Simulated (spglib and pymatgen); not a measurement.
Space group Cm (No. 8); a = 12.5729 Å, b = 3.7936 Å, c = 11.4562 Å, α = γ = 90.00°, β = 104.89°

| atom | site | symmetry | x | y | z |
|---|---|---|---|---|---|
| Ho | 2a | m | 0.3071 | 0.0000 | 0.2036 |
| Ho | 2a | m | 0.1934 | 0.5000 | 0.8021 |
| Ho | 2a | m | 0.0003 | 0.0000 | 0.0052 |
| Ho | 2a | m | 0.3863 | 0.5000 | 0.5681 |
| Mg | 2a | m | 0.1144 | 0.0000 | 0.4216 |
| S | 2a | m | 0.2568 | 0.0000 | 0.6411 |
| S | 2a | m | 0.2335 | 0.5000 | 0.3525 |
| S | 2a | m | 0.1610 | 0.5000 | 0.0505 |
| S | 2a | m | 0.3404 | 0.0000 | 0.9486 |
| S | 2a | m | 0.4639 | 0.5000 | 0.2234 |
| S | 2a | m | 0.0380 | 0.0000 | 0.7849 |
| S | 2a | m | 0.0049 | 0.5000 | 0.4982 |

Problem. What layers does a cut along (100) meet, and what is the surface unit cell?

Solution. Surface mesh 3.794 Å × 11.456 Å, angle 90.0°, area 43.46 Å². The stacking repeats (up to a lateral shift) every 6.075 Å. Layers (atoms within 0.1 Å grouped), per mesh:

```tsv
layer	height (Å)	atoms	gap to next (Å)
1	0.00	S	0.47
2	0.47	Ho S	0.43
3	0.90	S	0.93
4	1.83	Mg	0.57
5	2.39	S	0.39
6	2.79	Ho	0.49
7	3.28	S	0.28
8	3.56	S	0.61
9	4.17	Ho	0.40
10	4.57	S	0.56
11	5.13	Ho	0.94
```

Coordinates from mp-1223962 of the Materials Project (computed, not measured). Analysis: spglib and pymatgen, 0.01 Å.
